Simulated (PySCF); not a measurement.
Gas-phase reaction: GaH(CH3)2 → GaH3 + 2 CH2

Computed with PySCF and rigid-rotor harmonic-oscillator thermochemistry at 1 bar. † marks an energy on the PBE0/def2-TZVP geometry and frequencies; other levels use their own. MP2 freezes the core. 6-31G* has spherical d functions here. Open shells (unrestricted): CH2 (multiplicity 3); the rest are closed-shell singlets. B3LYP is the form with VWN-RPA correlation. Ga: all electrons, no relativistic terms. Methyl groups turn as free rotors in GaH(CH3)2. GaH(CH3)2, GaH3: computed as isolated molecules; such fragments, hydroxides, amides, oligomers or adducts are transient or little studied in the gas. MP2 isn't extrapolated to the basis-set limit; its ΔH°(298 K) is 859.2 kJ in def2-SVP and 901.3 kJ in def2-TZVPP. The harmonic model lacks anharmonicity and excited electronic states, which grow with temperature; levels with a mode under 35 cm⁻¹ are left out.

| level | ΔE electronic, kJ | ΔH°(298 K), kJ | ΔS°(298 K), J/K | ΔG°(2000 K), kJ |
|---|---|---|---|---|
| B3LYP/6-31G* | 922 | 870 | 290 | 278 |
| B3LYP/def2-TZVP† | 905 | 855 | 289 | 266 |
| HF/def2-TZVP† | 631 | 581 | 289 | -9 |
| M06-2X/def2-TZVP† | 930 | 880 | 289 | 291 |
| MP2/def2-SVP† | 909 | 859 | 289 | 270 |
| MP2/def2-TZVPP† | 951 | 901 | 289 | 312 |
| PBE/def2-SVP | 945 | 897 | 289 | 311 |
| LDA/def2-TZVP† | 1076 | 1026 | 289 | 437 |
ΔH° is lowest at HF/def2-TZVP† and highest at LDA/def2-TZVP†. No reference value is set beside these.
